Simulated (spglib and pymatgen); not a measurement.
**LaFe9Si4: one structure**

The cell below is in an arbitrary setting: basis, origin, orientation and order of atoms are not standard.

```yaml
crystal:
  lattice:
    - [-2.74125, -6.85506, 3.19902]
    - [-10.35683, -4.27935, 2.86944]
    - [-5.69542, -4.32386, -3.68870]
  atoms:
    - { symbol: Fe, position: [0.16126, 0.12740, 0.16398] }
    - { symbol: Fe, position: [0.92282, 0.62740, 0.40242] }
    - { symbol: Fe, position: [0.39617, 0.52929, 0.76477] }
    - { symbol: Fe, position: [0.16126, 0.88896, 0.64086] }
    - { symbol: Fe, position: [0.92635, 0.76420, 0.76477] }
    - { symbol: Fe, position: [0.52361, 0.02929, 0.63733] }
    - { symbol: Fe, position: [0.39970, 0.02844, 0.40242] }
    - { symbol: Fe, position: [0.16126, 0.52844, 0.64086] }
    - { symbol: Fe, position: [0.16126, 0.32792, 0.40242] }
    - { symbol: Fe, position: [0.79891, 0.39164, 0.63733] }
    - { symbol: Fe, position: [0.16126, 0.76688, 0.16398] }
    - { symbol: Fe, position: [0.39970, 0.38896, 0.40242] }
    - { symbol: Fe, position: [0.92282, 0.26688, 0.40242] }
    - { symbol: Fe, position: [0.39617, 0.89164, 0.04007] }
    - { symbol: Fe, position: [0.92635, 0.12655, 0.04007] }
    - { symbol: Fe, position: [0.52361, 0.26420, 0.16751] }
    - { symbol: Fe, position: [0.79891, 0.62655, 0.16751] }
    - { symbol: Fe, position: [0.16126, 0.82792, 0.40242] }
    - { symbol: La, position: [0.66126, 0.07792, 0.90242] }
    - { symbol: La, position: [0.66126, 0.57792, 0.90242] }
    - { symbol: Si, position: [0.16126, 0.38413, 0.04992] }
    - { symbol: Si, position: [0.51376, 0.53163, 0.40242] }
    - { symbol: Si, position: [0.16126, 0.62421, 0.04992] }
    - { symbol: Si, position: [0.80876, 0.12421, 0.40242] }
    - { symbol: Si, position: [0.16126, 0.03163, 0.75492] }
    - { symbol: Si, position: [0.51376, 0.77171, 0.40242] }
    - { symbol: Si, position: [0.80876, 0.88413, 0.40242] }
    - { symbol: Si, position: [0.16126, 0.27171, 0.75492] }
```

### Question
What is the symmetry of this crystal? Give space group, standard cell and sites.

### Answer
Tetragonal, point group 4/mmm, Pearson symbol tI56; the primitive cell holds 28 atoms. Sites, in one of the equivalent choices of origin:

Space group I4/mcm (No. 140); a = 7.910 Å, b = 7.910 Å, c = 11.568 Å, α = 90.00°, β = 90.00°, γ = 90.00°

```
atom  site  symmetry       x       y       z
----  ----  --------  ------  ------  ------
La      4a       422  0.0000  0.0000  0.2500
Fe     16k       m..  0.2014  0.0637  0.0000
Fe     16l       ..m  0.3808  0.1192  0.1803
Fe      4d      m.mm  0.0000  0.5000  0.0000
Si     16l       ..m  0.1762  0.3238  0.1200
```

Structure: Materials Project mp-662529, relaxed with DFT. Worked out with spglib and pymatgen to 0.01 Å.
